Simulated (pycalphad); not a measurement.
Computed with pycalphad from the COST 507 light-alloy database (1999), at 1 atm. These are 1990s assessments: newer ones move some temperatures and phases. Amounts are mole fractions of atoms.

Problem. Give the equilibrium state of Mg-4.642Cu-1.131Al (wt.%) at 577 °C.

Solution. 
```
T = 850.00 K, P = 101325 Pa, N = 1 mol of atoms
G = -37796 J/mol, H = 17083 J/mol, S = 64.56 J/(mol K)  (SER reference)
chemical potentials (J/mol): Mg -36821, Cu -75136, Al -62889
phase             fraction      x(Mg)      x(Cu)      x(Al)
HCP_A3              0.7456     0.9950   0.000237     0.0048
LIQUID              0.2544     0.9015     0.0712     0.0272
```

Problem. Give the equilibrium state of Mg-4.642Cu-1.131Al (wt.%) at 237 °C.

Solution. 
```
T = 510.00 K, P = 101325 Pa, N = 1 mol of atoms
G = -19064 J/mol, H = 4797 J/mol, S = 46.79 J/(mol K)  (SER reference)
chemical potentials (J/mol): Mg -18254, Cu -49110, Al -41608
phase             fraction      x(Mg)      x(Cu)      x(Al)
HCP_A3              0.9572     0.9997   4.38e-06   0.000316
LAVES_C15           0.0428     0.3335     0.4280     0.2385
```

Database names, with the compositions (at.%) that they take in these runs: LAVES_C15: Cu 42-45 Mg 33 Al 22-24. HCP_A3 is hcp.
